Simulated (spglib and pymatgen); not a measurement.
HfTi(PbO3)2: tetragonal, a = 5.7082 Å, b = 5.7082 Å, c = 8.4262 Å, α = 90.00°, β = 90.00°, γ = 90.00°.

Q: Give the spacings of the planes (-2 3 2) and (0 -1 1) and the angle between them.

A: d(-2 3 2) = 1.482 Å, d(0 -1 1) = 4.726 Å, angle between normals 116.6°; both lie in the zone [522].

Q: Give the spacings of the planes (013) and (1 3 -1) and the angle between them.

A: d(013) = 2.520 Å, d(1 3 -1) = 1.765 Å, angle between normals 77.2°; both lie in the zone [-10 3 -1].

Q: Give the spacings of the planes (321) and (0 2 -1) and the angle between them.

A: d(321) = 1.556 Å, d(0 2 -1) = 2.703 Å, angle between normals 62.8°; both lie in the zone [-4 3 6].

Structure: Materials Project mp-1224442, relaxed with DFT. Worked out with spglib and pymatgen to 0.01 Å.
